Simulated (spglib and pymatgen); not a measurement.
```cif
data_Dy4Fe24Ge24
_chemical_formula_sum 'Dy4 Fe24 Ge24'
_space_group_name_H-M_alt 'Cmcm'
_space_group_IT_number 63
_space_group_name_Hall '-C 2c 2'
_cell_length_a 8.15043
_cell_length_b 17.65068
_cell_length_c 5.13163
_cell_angle_alpha 90.000
_cell_angle_beta 90.000
_cell_angle_gamma 90.000
loop_
_atom_site_label
_atom_site_type_symbol
_atom_site_symmetry_multiplicity
_atom_site_Wyckoff_symbol
_atom_site_fract_x
_atom_site_fract_y
_atom_site_fract_z
_atom_site_occupancy
Dy1 Dy 4 c 0.00000 0.12690 0.25000 1
Fe1 Fe 8 d 0.25000 0.25000 0.00000 1
Fe2 Fe 8 e 0.25010 0.00000 0.00000 1
Fe3 Fe 8 g 0.24990 0.37490 0.25000 1
Ge1 Ge 4 c 0.00000 0.04230 0.75000 1
Ge2 Ge 4 c 0.00000 0.45900 0.25000 1
Ge3 Ge 4 c 0.00000 0.21070 0.75000 1
Ge4 Ge 4 c 0.00000 0.29470 0.25000 1
Ge5 Ge 8 g 0.34650 0.12440 0.25000 1
```

Problem. Decompose the zone-centre vibrations into irreducible representations and say which are IR or Raman active.

Solution. Point group mmm, 26 atoms in the primitive cell, 78 modes. Γ = 10Ag + 11B1g + 4B2g + 8B3g + 6Au + 12B1u + 14B2u + 13B3u. Acoustic: B1u + B2u + B3u. IR active: 11B1u + 13B2u + 12B3u. Raman active: 10Ag + 11B1g + 4B2g + 8B3g. Silent: 6Au. (Labels as in phonopy's character tables, standard setting.)

Structure: Materials Project mp-1193865, relaxed with DFT. Analysis: spglib and pymatgen, 0.01 Å.
